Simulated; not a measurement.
The compound is IrSe2 (1T sheet).

The cell holds 3 atoms: 1 Ir and 2 Se. Cell: a = 3.696 Å, b = 3.696 Å, c = 29.947 Å, α = 90.0°, β = 90.0°, γ = 120.0°. Vacuum lies along c.

```
Ir Se
1.0
     2.61334   -2.61334    0.00000
    -2.61334    0.00000   -2.61334
    17.28985   17.28985  -17.28985
Ir Se
1 2
Direct
  0.00000 0.00000 0.31845
  0.33333 0.66667 0.36230
  0.66667 0.33333 0.27461
```

The structure was relaxed with PBE. The structure was generated from a model, not taken from a measurement. The runs that relaxed it are not among those shown. The program's search for lower electronic states was switched off, so nothing shows that the state found is the lowest. Spin-orbit coupling is left out unless a run names it. PAW set soft_2, made with PBE.

A constrained-RPA run (non-magnetic PBE; Ir d + anion p, bands v9 to c2, 6×6×1 mesh, medium accuracy) builds 11 functions on bands 9.7 eV wide, with 17.0 electrons in the window. The bare on-site interaction is 14.7 eV and the bare J 0.57 eV.

Question: Estimate U, U′ and J.

On the Ir d shell, U = 6.32 eV (43 % of the bare value), U′ = 5.44 eV, J = 0.42 eV.

The parent state is non-magnetic and the interaction static (zero frequency); U depends on the window and the orbitals, so it belongs to this model alone. Spin-orbit coupling, which is strong for atoms this heavy, is left out. A window that holds the anion p bands defines a model with explicit ligands; its U belongs to that model and is not the U of DFT+U.

The run (SCF and constrained RPA, PBE, IrSe2, 3 atoms, k-mesh 6×6×1, cutoff 420 eV, screening k-mesh 6×6×1) took 7.9 min on 8 threads of Arm Neoverse V2, shared host.

[Paths, hosts, dates, memory and timing lines, banners, echoed tables and standing remarks are left out of the program output.]

[Logs are printed without paths, hosts, clocks, repeated set-up lines and the standing remarks that a program may print on its own settings, such as how far it seeks lower states.]

[Runs of the session that timed out or met a known fault of the program may be left out.]

[Hosts, paths, dates, database ids (printed as entryN), source tags and the programs' standing remarks are cut or masked in the printed files.]
